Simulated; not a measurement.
**Input and output of a self-consistent single point for a sheet of TePd (2 atoms in the cell) (unnamed code)**

Computed with PBE (plane waves, PAW; the unnamed code).

Input:

Input for the unnamed code:
```yaml
crystal:
  lattice:
    - [4.689932, 0.000000, 0.000000]
    - [-2.344966, 4.061600, 0.000000]
    - [0.000000, 0.000000, 14.000000]
  atoms:
    - { symbol: Pd, position: [0.666667, 0.333333, 0.500000] }
    - { symbol: Te, position: [0.333333, 0.666667, 0.500000] }
kpoints:
  mp_grid: { grid: [8, 8, 1] }
hamiltonian:
  xc: pbe
  pseudopotentials: { kind: paw }
scf:
  occupations: { method: methfessel_paxton, width: 0.1 eV }
output:
  forces: true
  eigenvalues: true
  stress: true
```

Log, with long lists cut:

```
WARN the atoms were moved onto the symmetric positions of the space group found under crystal.symmetry.tolerance 1.0e-5 (fractional …
WARN basis.ecutwfc = 420 eV, the default
WARN dft: RAYON_NUM_THREADS=1 ignored (pool sized by the plan → 1); use --threads N
Pseudopotentials: kind: paw
Pseudopotential: Pd, paw, valence charge 18
Pseudopotential: Te, paw, valence charge 16
Crystal: 2 atoms, lattice volume = 266.681 Å³
Basis set: ecut = 420 eV, 5213 PW (Γ), exchange–correlation on 64×64×192 points (8 copies of the dense FFT grid, shifted against one another)
Bands: 21, of which v1, the nominal top of the filled ones, is band 17 counted from 1 (16 counted from 0)
Symmetry: 12 space group operations
Space group: P-6m2 (ITA 187), of the structure as read, at distance tolerance 6.4e-5 Å
k-points: 10 of 64 (time reversal used)
Initial density: superposition of atomic densities (neutral atoms: chi_scale 0, normalization atom), corrected by the library's trained network
Initial wavefunctions: pseudopotential atomic-orbital guess
Eigensolver: davidson
Functional: x = pbe(κ = 0.804, μ = 0.2195149727645171), c = pbe(β = 0.06672455060314922)
SCF iter   1: F=—  HF=-13951.928127 eV  |F-HF|=—  |Δ(HF+E_count)|=         —  Δρ=6.99e-3  dr2=1.72e-1  ethr=1.77e-3  ⟨swp⟩=7.5  Hψ=1149  notcnv=0
all-band conjugate gradients solve this SCF's bands
preconditioner: auto → LDOS
SCF iter   2: F=—  HF=-13951.904527 eV  |F-HF|=—  |Δ(HF+E_count)|=   2.36e-2  S|Δr|=    0.00e0  Δρ=4.61e-3  dr2=6.97e-2  ethr=5.07e-4  ⟨swp⟩=2.0  Hψ=408  notcnv=0  defer=2
SCF iter   3: F=—  HF=-13951.895482 eV  |F-HF|=—  |Δ(HF+E_count)|=   9.04e-3  S|Δr|=    0.00e0  Δρ=1.90e-3  dr2=1.23e-2  ethr=2.05e-4  ⟨swp⟩=3.0  Hψ=335  notcnv=0  defer=2
SCF iter   4: F=—  HF=-13951.897075 eV  |F-HF|=—  |Δ(HF+E_count)|=   1.59e-3  S|Δr|=    0.00e0  Δρ=1.48e-3  dr2=1.10e-2  ethr=3.61e-5  ⟨swp⟩=2.2  Hψ=253  notcnv=0  defer=2
SCF iter   5: F=—  HF=-13951.895921 eV  |F-HF|=—  |Δ(HF+E_count)|=   1.15e-3  S|Δr|=    0.00e0  Δρ=5.02e-4  dr2=1.02e-3  ethr=3.23e-5  ⟨swp⟩=1.0  Hψ=208  notcnv=0  defer=2
SCF iter   6: F=—  HF=-13951.896106 eV  |F-HF|=—  |Δ(HF+E_count)|=   1.86e-4  S|Δr|=    0.00e0  Δρ=1.16e-4  dr2=4.92e-5  ethr=3.01e-6  ⟨swp⟩=2.0  Hψ=309  notcnv=0  defer=2
SCF iter   7: F=—  HF=-13951.896212 eV  |F-HF|=—  |Δ(HF+E_count)|=   1.06e-4  S|Δr|=    0.00e0  Δρ=3.90e-5  dr2=4.60e-6  ethr=1.45e-7  ⟨swp⟩=2.0  Hψ=317  notcnv=0  defer=2
SCF iter   8: F=—  HF=-13951.896216 eV  |F-HF|=—  |Δ(HF+E_count)|=   3.87e-6  S|Δr|=    0.00e0  Δρ=1.29e-5  dr2=6.53e-7  ethr=1.35e-8  ⟨swp⟩=2.0  Hψ=335  notcnv=0  defer=2
SCF iter   9: F=-13951.896216 eV  HF=-13951.896216 eV  |F-HF|=3.85e-8  |Δ(HF+E_count)|=   4.27e-7  S|Δr|=    0.00e0  Δρ=6.02e-6  dr2=8.16e-8  ethr=2.94e-10  ⟨swp⟩=6.7  Hψ=1034  notcnv=0
SCF 1 converged in 9 iterations: F = -13951.896216 eV  dr2 = 8.16e-8
SCF converged after 9 iterations
Stability not checked (fill_not_monotonic)
Free energy (F): -13951.896216 eV
Harris-Foulkes:  -13951.896216 eV  (|F-HF|=3.85e-8)
Internal energy: -13951.893890 eV  (E = F + TS)
E sigma→0 (E₀):  -13951.895635 eV
Entropy (-TS):   -0.002326 eV (-1.163 meV/atom)
Fermi energy:    -2.413104 eV
--- Per-component energies (eV) ---
  E_band       = -955.157862
  E_kinetic    = 690.283725
  E_local      = -13744.168733  (includes V_loc(G=0)·N_el)
  E_nonlocal   = -91.564690
  E_hartree    = 6606.149562
  E_xc         = -288.928975
  E_vxc        = -310.128081  (∫ρ·V_xc dr)
  E_paw        = -8414.121857  (= ΣΔE_a)
  E_vpaw       = -711.859295  (= ΣTr[D̂ρ^β])
  E_aug_tail   = 0.000022  (compensation charges beyond the density's cutoff)
  E_ewald      = 1290.457055
  E_smearing   = -0.002326  (= −TS)
  E_closure    = -0.000000  (closes the sum)
  Σ components = -13951.896216   (vs F -13951.896216, Δ=0.00e0)
--- Forces (eV/Å), atoms counted from 1 ---
  atom   1  Pd    -0.00000000     0.00000000     0.00000000
  atom   2  Te     0.00000000    -0.00000000    -0.00000000
  max |Σ_I F_I| component: 6.48e-17 eV/Å
--- Stress (GPa, compression-positive) ---
       -2.499509       0.000000       0.000000
        0.000000      -2.499509      -0.000000
        0.000000      -0.000000      -0.000064
  P = ⅓ Tr σ = -1.6664 GPa (-16.664 kbar)
  The stress holds the Pulay correction. Without it, at fixed plane waves, as pw.x and ABINIT print it: P = -1.6733 GPa
--- Band table (eV; the first three rows and the last of 10) ---
  k-point 0: bands = ["-85.9397", "-51.8061", "-51.8061", "-51.4457", "-38.8677", "-38.8474", "-38.8474", "-38.8159", "-38.8159", "-13.0168", "-5.8123", "-5.8123", "-3.9363", "-3.9363", "-3.7316", "-3.6852", "-0.8424", "-0.8424", "0.2142", "2.6007", "2.8239"]
  k-point 1: bands = ["-85.9397", "-51.8061", "-51.8061", "-51.4457", "-38.8676", "-38.8475", "-38.8474", "-38.8161", "-38.8159", "-12.9724", "-5.8375", "-5.7391", "-4.2111", "-3.9409", "-3.6897", "-3.3679", "-1.6358", "-1.1493", "0.9208", "2.7576", "2.8407"]
  k-point 2: bands = ["-85.9397", "-51.8062", "-51.8061", "-51.4457", "-38.8673", "-38.8475", "-38.8474", "-38.8168", "-38.8161", "-12.8614", "-5.8745", "-5.5379", "-4.4642", "-3.9518", "-3.7364", "-2.8798", "-2.6630", "-1.8071", "1.6173", "2.7362", "3.0828"]
  k-point 9: bands = ["-85.9397", "-51.8063", "-51.8061", "-51.4457", "-38.8667", "-38.8475", "-38.8474", "-38.8175", "-38.8169", "-12.6606", "-5.7283", "-4.9595", "-4.6687", "-4.1645", "-4.0163", "-3.6969", "-3.3031", "-2.1360", "2.3143", "3.3465", "4.3229"]
```

The run converged in 9 iterations.

The starting cell was generated: these elements placed on a structure prototype, without a prior relaxation; it need not be a known phase or ordering of this composition. Spin-orbit coupling is off. Spin polarisation is off.
